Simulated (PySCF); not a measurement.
Gas-phase reaction: ZnF₂ = Zn + 2 F

Method: PySCF energies plus ideal-gas RRHO corrections (1 bar). † marks an energy on the PBE0/def2-TZVP geometry and frequencies; other levels use their own. 6-31G* has spherical d functions here. Open shells (unrestricted): F (multiplicity 2, electronic degeneracy 6); the rest are closed-shell singlets. Spin-orbit splitting is ignored; it lowers the true energy and changes the entropy of F. Zn: all electrons, no relativistic terms. The harmonic model lacks anharmonicity and excited electronic states, which grow with temperature; levels with a mode under 35 cm⁻¹ are left out.

ΔH° and ΔS° at 298 K: HF/6-31G* 561 kJ, 227 J/K; HF/def2-TZVP† 514 kJ, 229 J/K; M06-2X/def2-TZVP† 779 kJ, 229 J/K.

Task: With the heat capacities included, give log10 K (1 bar) at 800, 1000, 1200, 1600, 1800 K from HF/6-31G*, HF/def2-TZVP†, M06-2X/def2-TZVP†.

Result: 
```csv
T (K),HF/6-31G*,HF/def2-TZVP†,M06-2X/def2-TZVP†
800,-24.6,-21.5,-38.8
1000,-17.2,-14.8,-28.6
1200,-12.3,-10.3,-21.8
1600,-6.2,-4.6,-13.3
1800,-4.2,-2.7,-10.4
```
